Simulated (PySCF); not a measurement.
Gas-phase reaction: 3 SnF2 + 2 SnH3Cl + 2 SnCl3 ⇌ 3 SnH2F2 + 4 SnCl2

Method: PySCF energies (xtb for GFN2) plus ideal-gas RRHO corrections (1 bar). † marks an energy on the PBE0/def2-TZVP geometry and frequencies; other levels use their own. MP2 freezes the core. Open shells (unrestricted): SnCl3 (multiplicity 2); the rest are closed-shell singlets. GFN2 has no spin-polarisation term. Sn: scalar-relativistic def2 core potential, no spin-orbit coupling. SnH3Cl, SnCl3, SnH2F2: computed as isolated molecules; such fragments, hydroxides, amides, oligomers or adducts are transient or little studied in the gas. MP2 isn't extrapolated to the basis-set limit.

| level | ΔH°(298 K), kJ |
|---|---|
| BLYP/def2-TZVP† | -131 |
| GFN2-xTB | ___ |
| HF/def2-TZVP† | -120 |
| M06-2X/def2-TZVP† | -133 |
| MP2/def2-SVP† | -133 |
| PBE/def2-TZVP† | ___ |
| PBE0/def2-QZVP† | -133 |
| PBE0/def2-TZVP | -133 |
| LDA/def2-TZVP† | ___ |
| ωB97M-V/def2-TZVP† | ___ |

Complete the blanks.


- GFN2-xTB, ΔH°(298 K), kJ: 43
- PBE/def2-TZVP†, ΔH°(298 K), kJ: -125
- LDA/def2-TZVP†, ΔH°(298 K), kJ: -127
- ωB97M-V/def2-TZVP†, ΔH°(298 K), kJ: -132
